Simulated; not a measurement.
Related cells compared by their density of states at the Fermi level.

Cell A: a slab of Nb (bcc, Im-3m) cut along (110), 4 atoms, rhombic cell of 2.87 Å (7.8 Å²), symmetry Cmme, 6.8 Å thick under 16 Å of vacuum, in-plane vectors held at the crystal's; planes from bottom to top: Nb × 4; all atoms within 0.5 Å of the crystal's sites, so no reconstruction; spin state with PBE: run without spin, k-point mesh 17×17×1.
```xyz
4
Lattice="2.8679 0.0000 0.0000 0.9560 2.7038 0.0000 0.0000 0.0000 23.0248" Properties=species:S:1:pos:R:3 pbc="T T T"
Nb     0.9560     0.6760     8.1049
Nb     2.8679     2.0279    10.3290
Nb     0.9560     0.6760    12.6958
Nb     2.8679     2.0279    14.9199
```

Cell B: a slab of Nb (bcc, Im-3m) cut along (110), 9 atoms, rhombic cell of 2.87 Å (7.8 Å²), symmetry Cmmm, 18.5 Å thick under 16 Å of vacuum, in-plane vectors held at the crystal's; planes from bottom to top: Nb × 9; all atoms within 0.5 Å of the crystal's sites, so no reconstruction; spin state with PBE: run without spin, k-point mesh 17×17×1.
```
CELL_PARAMETERS angstrom
      2.86786     0.00000     0.00000
      0.95595     2.70385     0.00000
      0.00000     0.00000    34.73280
ATOMIC_POSITIONS crystal
  Nb 0.25000 0.25000 0.23330
  Nb 0.75000 0.75000 0.29770
  Nb 0.25000 0.25000 0.36547
  Nb 0.75000 0.75000 0.43262
  Nb 0.25000 0.25000 0.50000
  Nb 0.75000 0.75000 0.56738
  Nb 0.25000 0.25000 0.63453
  Nb 0.75000 0.75000 0.70230
  Nb 0.25000 0.25000 0.76670
```

Cell C: a slab of Nb (bcc, Im-3m) cut along (110), 17 atoms, rhombic cell of 2.87 Å (7.8 Å²), symmetry Cmmm, 37.3 Å thick under 16 Å of vacuum, in-plane vectors held at the crystal's; planes from bottom to top: Nb × 17; all atoms within 0.5 Å of the crystal's sites, so no reconstruction; spin state with PBE: run without spin, k-point mesh 17×17×1.
```xyz
17
Lattice="2.8679 0.0000 0.0000 0.9560 2.7038 0.0000 0.0000 0.0000 53.4656" Properties=species:S:1:pos:R:3 pbc="T T T"
Nb     0.9560     0.6760     8.1002
Nb     2.8679     2.0279    10.3373
Nb     0.9560     0.6760    12.6930
Nb     2.8679     2.0279    15.0270
Nb     0.9560     0.6760    17.3652
Nb     2.8679     2.0279    19.7088
Nb     0.9560     0.6760    22.0476
Nb     2.8679     2.0279    24.3913
Nb     0.9560     0.6760    26.7328
Nb     2.8679     2.0279    29.0743
Nb     0.9560     0.6760    31.4180
Nb     2.8679     2.0279    33.7568
Nb     0.9560     0.6760    36.1004
Nb     2.8679     2.0279    38.4386
Nb     0.9560     0.6760    40.7726
Nb     2.8679     2.0279    43.1283
Nb     0.9560     0.6760    45.3654
```

Cell D: a slab of Nb (bcc, Im-3m) cut along (110), 26 atoms, rhombic cell of 2.87 Å (7.8 Å²), symmetry Cmme, 58.4 Å thick under 16 Å of vacuum, in-plane vectors held at the crystal's; planes from bottom to top: Nb × 26; all atoms within 0.5 Å of the crystal's sites, so no reconstruction; spin state with PBE: run without spin, k-point mesh 17×17×1.
```yaml
crystal:
  lattice:
    - [2.86786, 0.00000, 0.00000]
    - [0.95595, 2.70385, 0.00000]
    - [0.00000, 0.00000, 74.53999]
  atoms:
    - { symbol: Nb, position: [0.25000, 0.25000, 0.10851] }
    - { symbol: Nb, position: [0.75000, 0.75000, 0.13852] }
    - { symbol: Nb, position: [0.25000, 0.25000, 0.17008] }
    - { symbol: Nb, position: [0.75000, 0.75000, 0.20145] }
    - { symbol: Nb, position: [0.25000, 0.25000, 0.23283] }
    - { symbol: Nb, position: [0.75000, 0.75000, 0.26429] }
    - { symbol: Nb, position: [0.25000, 0.25000, 0.29570] }
    - { symbol: Nb, position: [0.75000, 0.75000, 0.32714] }
    - { symbol: Nb, position: [0.25000, 0.25000, 0.35858] }
    - { symbol: Nb, position: [0.75000, 0.75000, 0.39000] }
    - { symbol: Nb, position: [0.25000, 0.25000, 0.42144] }
    - { symbol: Nb, position: [0.75000, 0.75000, 0.45286] }
    - { symbol: Nb, position: [0.25000, 0.25000, 0.48429] }
    - { symbol: Nb, position: [0.75000, 0.75000, 0.51571] }
    - { symbol: Nb, position: [0.25000, 0.25000, 0.54714] }
    - { symbol: Nb, position: [0.75000, 0.75000, 0.57856] }
    - { symbol: Nb, position: [0.25000, 0.25000, 0.61000] }
    - { symbol: Nb, position: [0.75000, 0.75000, 0.64142] }
    - { symbol: Nb, position: [0.25000, 0.25000, 0.67286] }
    - { symbol: Nb, position: [0.75000, 0.75000, 0.70430] }
    - { symbol: Nb, position: [0.25000, 0.25000, 0.73571] }
    - { symbol: Nb, position: [0.75000, 0.75000, 0.76717] }
    - { symbol: Nb, position: [0.25000, 0.25000, 0.79855] }
    - { symbol: Nb, position: [0.75000, 0.75000, 0.82992] }
    - { symbol: Nb, position: [0.25000, 0.25000, 0.86148] }
    - { symbol: Nb, position: [0.75000, 0.75000, 0.89149] }
```

All numbers come from an electronic-structure code, plane waves with PAW, the program's default PAW set, cutoff 420 eV, 500 eV for r2SCAN. The structures are at rest with PBE, within the held lattices; other levels are single points on them. Neutral cells; Fermi-Dirac smearing of at most 0.10 eV in the solids, energies taken to zero width. The lattices are those relaxed with PBE, so at other levels the solids can be strained, which adds to the spread. Larger cells are relaxed from a start prepared with the learned potential CHGNet till forces fall under 0.03 eV/Å, which some starts already meet. No structure search was made; lower ones may exist. Values are for these cell sizes. Spin-orbit coupling is left out. A dispersion term ran beside these levels; it doesn't touch the electrons. Both spins, broadened by a Gaussian of 0.2 eV on the run's mesh.

Predict the density of states at the Fermi level (states/eV per atom) of each cell with r2SCAN.


```
cell  r2SCAN
----  ------
A        1.3
B        1.4
C        1.4
D        1.4
```

With r2SCAN the value is lowest for A and highest for B and C and D.

And at the other levels?


| cell | PBE |
|---|---|
| A | 1.4 |
| B | 1.5 |
| C | 1.5 |
| D | 1.5 |

With PBE the value is lowest for A and highest for B and C and D.
